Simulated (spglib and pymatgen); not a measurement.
Nb4Co2N in Fd-3m

Space group Fd-3m, origin choice 1 (No. 227); a = 11.6398 Å, b = 11.6398 Å, c = 11.6398 Å, α = 90.00°, β = 90.00°, γ = 90.00°

```csv
atom,site,symmetry,x,y,z
Nb,16c,.-3m,0.1250,0.1250,0.1250
Nb,48f,2.mm,0.0000,0.0000,0.3140
Co,32e,.3m,0.3288,0.3288,0.3288
N,16d,.-3m,0.6250,0.6250,0.6250
```

Q: Do the factor-group analysis of the Γ-point phonons.

A: Point group m-3m, 28 atoms in the primitive cell, 84 modes. Γ = 2A1g + 2Eg + 3T1g + 5T2g + 4A2u + 4Eu + 9T1u + 5T2u. Acoustic: T1u. IR active: 8T1u. Raman active: 2A1g + 2Eg + 5T2g. Silent: 3T1g + 4A2u + 4Eu + 5T2u. (Labels as in phonopy's character tables, standard setting.)

The structure is the DFT-relaxed one (GGA, GGA+U or r2SCAN) of Materials Project entry mp-1193905. Worked out with spglib and pymatgen to 0.01 Å.
